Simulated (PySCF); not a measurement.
Tautomers of Oc1ccccn1. Isolated molecules, 0 K electronic values unless said otherwise. One relaxed conformer stands for each flexible species; it need not be the lowest. Strings in code marks are SMILES.

The vertical ionisation energy (Delta-SCF) from two functionals at the same geometries (PBE0-D4/def2-SVP), both in PySCF: PBE-D3(BJ)/def2-TZVP and B3LYP-D3(BJ)/def2-TZVP. B3LYP has the VWN-RPA correlation part, as in Gaussian. Delta-SCF ions had no search for a lower state. 

| species | PBE-D3(BJ)/def2-TZVP (eV) | B3LYP-D3(BJ)/def2-TZVP (eV) |
|---|---|---|
| `n1ccccc1O` (H–O–C–N torsion 0°) | 8.79 | 8.88 |
| `O=C1CC=CC=N1` | 8.86 | 9.25 |
| `c1ccc[nH]c1=O` | 8.36 | 8.40 |

Over these rows, drawn at random from the members with no instability flagged (it was tested for open shells, ions and some series alone), PBE minus B3LYP-D3(BJ): mean -0.17 eV, from -0.39 eV to -0.04 eV.
